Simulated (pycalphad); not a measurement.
All values are pycalphad results on the COST 507 light-alloy database (1999) (1 atm), not direct measurements. The data set is of 1999 and partly superseded.

Molar enthalpy of Al-0.75Zn-19.29Sn (at.%) in equilibrium (SER reference):

```tsv
T (K)	H (kJ/mol)	phases
1100	36.39	liquid
1050	34.83	liquid
1000	33.28	liquid
950	31.72	liquid
900	30.18	liquid
875	29.41	liquid
850	21.72	fcc + liquid
800	17.55	fcc + liquid
750	15.20	fcc + liquid
700	13.24	fcc + liquid
650	11.49	fcc + liquid
600	9.87	fcc + liquid
550	8.34	fcc + liquid
500	6.88	fcc + liquid
475	4.76	fcc + bct (Sn)
450	4.07	fcc + bct (Sn)
400	2.72	fcc + bct (Sn)
350	1.41	fcc + bct (Sn)
```

Cooling from 875 K to 475 K, across the freezing range, releases 24.6 kJ/mol, or 548 J/g. The slope is 31 J/(mol K) in the liquid and 28 J/(mol K) just below the solidus, where it includes any heat of precipitation. Liquidus 869 K, solidus 496 K. Changes were sought between steps of 25 K, so a narrower field can be missed.
